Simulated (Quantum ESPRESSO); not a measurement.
Electric field gradients in Sr₂NbGaO₆

```yaml
crystal:
  lattice:
    - [0.00000, 4.00021, 4.00021]
    - [4.00021, 0.00000, 4.00021]
    - [4.00021, 4.00021, 0.00000]
  atoms:
    - { symbol: Sr, position: [0.25000, 0.25000, 0.25000] }
    - { symbol: Sr, position: [0.75000, 0.75000, 0.75000] }
    - { symbol: Nb, position: [0.00000, 0.00000, 0.00000] }
    - { symbol: Ga, position: [0.50000, 0.50000, 0.50000] }
    - { symbol: O, position: [0.74922, 0.25078, 0.25078] }
    - { symbol: O, position: [0.25078, 0.74922, 0.74922] }
    - { symbol: O, position: [0.25078, 0.74922, 0.25078] }
    - { symbol: O, position: [0.74922, 0.25078, 0.74922] }
    - { symbol: O, position: [0.25078, 0.25078, 0.74922] }
    - { symbol: O, position: [0.74922, 0.74922, 0.25078] }
```
Geometry: a computed entry of the Materials Project; it was not checked against measured cells. It is Sr2NbGaO6 in Fm-3m; whether this form has been observed was not checked. Stability against distortions was not tested. Forces on the atoms reach 0.50 eV/Å at this level. The run has no spin polarisation.

Computed: field gradients by PBE PAW (JTH datasets; density from pw.x of a modified build of Quantum ESPRESSO, gradients reconstructed from it by a script), 22.5 Ha, k-mesh 5×5×5 through Γ.

```
site                         site symmetry  Vzz (a.u.)   η_Q  ∣C_Q∣ (MHz)
---------------------------  -------------  ----------  ----  -----------
Sr (atoms 1, 2)                       -43m           0     –     0 (⁸⁷Sr)
Nb (atom 3)                           m-3m           0     –     0 (⁹³Nb)
Ga (atom 4)                           m-3m           0     –     0 (⁶⁹Ga)
O (atoms 5, 6, 7, 8, 9, 10)            4mm       0.358  0.00   2.15 (¹⁷O)
```

Quadrupole moments taken as inputs (sizes, barn, from the tables of PySCF and pymatgen): ⁸⁷Sr 0.305, ⁹³Nb 0.32, ⁶⁹Ga 0.171, ¹⁷O 0.0256.

Principal values are ordered |Vxx| ≤ |Vyy| ≤ |Vzz|, η = (Vxx − Vyy)/Vzz, and C_Q = eQVzz/h is given by its size. Cores are frozen. Against all-electron runs on small test molecules, this scheme's |Vzz| missed by −2 to +6 % on O. Static lattice: thermal averaging is not included.
